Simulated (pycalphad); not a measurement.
## Effect of Ce content in Al-Ce

All values are pycalphad results on the COST 507 light-alloy database (1999) (1 atm), not direct measurements. The data set is of 1999 and partly superseded. Phase fractions are per mole of atoms.

```tsv
alloy	liquidus (°C)	first solid	solidus (°C)	phases at 527 °C
Al-0.7741Ce (wt.%)	659	FCC_A1	624	FCC_A1 0.99, AL11_CEND3L 0.01
Al-1.589Ce (wt.%)	658	FCC_A1	624	FCC_A1 0.99, AL11_CEND3L 0.01
Al-3.138Ce (wt.%)	655	FCC_A1	624	FCC_A1 0.97, AL11_CEND3L 0.03
Al-4.648Ce (wt.%)	652	FCC_A1	624	FCC_A1 0.96, AL11_CEND3L 0.04
Al-8.96Ce (wt.%)	642	FCC_A1	624	FCC_A1 0.91, AL11_CEND3L 0.09
```

Database names, with the compositions (at.%) that they take in these runs: AL11_CEND3L: Al 79 Ce 21. FCC_A1 is fcc.
